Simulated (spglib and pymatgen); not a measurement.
This cell was written in a non-standard basis with a shifted origin.

```
CELL_PARAMETERS angstrom
      4.47069    -0.33940    -1.80586
      0.85484     1.25607    -4.58857
     -0.54723     2.80064    -1.88113
ATOMIC_POSITIONS crystal
  Rh 0.52649 0.82500 0.34955
  Y  0.02649 0.82500 0.84955
```

Task: What is the symmetry of this crystal? Give space group, standard cell and sites.

Result: Cubic, point group m-3m, Pearson symbol cP2, CsCl type structure; the primitive cell holds 2 atoms. Sites, in one of the equivalent choices of origin:

Space group Pm-3m (No. 221); a = 3.4178 Å, b = 3.4178 Å, c = 3.4178 Å, α = 90.00°, β = 90.00°, γ = 90.00°

| atom | site | symmetry | x | y | z |
|---|---|---|---|---|---|
| Y | 1b | m-3m | 0.5000 | 0.5000 | 0.5000 |
| Rh | 1a | m-3m | 0.0000 | 0.0000 | 0.0000 |

The structure is the DFT-relaxed one (GGA, GGA+U or r2SCAN) of Materials Project entry mp-191. (spglib and pymatgen; tolerance 0.01 Å.)
